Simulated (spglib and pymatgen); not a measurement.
## ZrPbO₃: one structure

The cell below is in an arbitrary setting: basis, origin, orientation and order of atoms are not standard.

```cif
data_O24Pb8Zr8
_chemical_formula_sum 'O24 Pb8 Zr8'
_space_group_name_H-M_alt 'P 1'
_space_group_IT_number 1
_cell_length_a 13.39622
_cell_length_b 15.80460
_cell_length_c 11.95612
_cell_angle_alpha 40.844
_cell_angle_beta 153.189
_cell_angle_gamma 147.953
loop_
_space_group_symop_operation_xyz
  'x, y, z'
loop_
_atom_site_label
_atom_site_type_symbol
_atom_site_fract_x
_atom_site_fract_y
_atom_site_fract_z
_atom_site_occupancy
O1 O 0.39925 0.17389 0.12292 1
O2 O 0.86415 0.67219 0.34892 1
O3 O 0.89925 0.17389 0.12292 1
O4 O 0.46775 0.19589 0.90492 1
O5 O 0.42305 0.69769 0.62292 1
O6 O 0.36415 0.67219 0.83012 1
O7 O 0.92355 0.69819 0.12292 1
O8 O 0.37455 0.43899 0.95722 1
O9 O 0.42355 0.69819 0.12292 1
O10 O 0.87475 0.19589 0.81192 1
O11 O 0.87455 0.43899 0.70902 1
O12 O 0.38175 0.93999 0.68982 1
O13 O 0.44895 0.93999 0.25702 1
O14 O 0.93095 0.67219 0.89692 1
O15 O 0.87995 0.15459 0.62292 1
O16 O 0.45415 0.43899 0.53682 1
O17 O 0.43095 0.67219 0.41572 1
O18 O 0.92305 0.69769 0.62292 1
O19 O 0.95415 0.43899 0.28862 1
O20 O 0.96775 0.19589 0.43392 1
O21 O 0.94895 0.93999 0.55602 1
O22 O 0.37995 0.15459 0.62292 1
O23 O 0.88175 0.93999 0.98882 1
O24 O 0.37475 0.19589 0.34092 1
Pb1 Pb 0.37495 0.95889 0.95052 1
Pb2 Pb 0.87495 0.95889 0.67672 1
Pb3 Pb 0.87585 0.45819 0.95742 1
Pb4 Pb 0.99355 0.95889 0.29532 1
Pb5 Pb 0.49355 0.95889 0.56912 1
Pb6 Pb 0.37585 0.45819 0.67302 1
Pb7 Pb 0.99125 0.45819 0.57282 1
Pb8 Pb 0.49125 0.45819 0.28842 1
Zr1 Zr 0.17725 0.19329 0.00132 1
Zr2 Zr 0.16005 0.19329 0.48412 1
Zr3 Zr 0.16155 0.69529 0.24422 1
Zr4 Zr 0.67725 0.19329 0.76172 1
Zr5 Zr 0.66155 0.69529 0.48342 1
Zr6 Zr 0.17975 0.69529 0.76242 1
Zr7 Zr 0.66005 0.19329 0.24452 1
Zr8 Zr 0.67975 0.69529 0.00162 1
```

Reduce this cell to its standard setting and name the space group.

Orthorhombic, point group mm2, Pearson symbol oP40; the primitive cell holds 40 atoms. Sites, in one of the equivalent choices of origin:

Space group Pba2 (No. 32); a = 6.042 Å, b = 11.956 Å, c = 8.386 Å, α = 90.00°, β = 90.00°, γ = 90.00°

```
atom  site  symmetry       x       y       z
----  ----  --------  ------  ------  ------
Zr      4c         1  0.2414  0.1198  0.2458
Zr      4c         1  0.2409  0.1196  0.7478
Pb      4c         1  0.1907  0.3631  0.0114
Pb      4c         1  0.1923  0.3578  0.5107
O       2a       ..2  0.0000  0.0000  0.2264
O       4c         1  0.0465  0.2645  0.2484
O       4c         1  0.0334  0.2594  0.7247
O       4c         1  0.2898  0.1241  0.4915
O       2b       ..2  0.0000  0.5000  0.2071
O       4c         1  0.2836  0.1495  0.9925
O       2b       ..2  0.0000  0.5000  0.7502
O       2a       ..2  0.0000  0.0000  0.7507
```

The structure is the DFT-relaxed one (GGA, GGA+U or r2SCAN) of Materials Project entry mp-647557. Analysis: spglib and pymatgen, 0.01 Å.
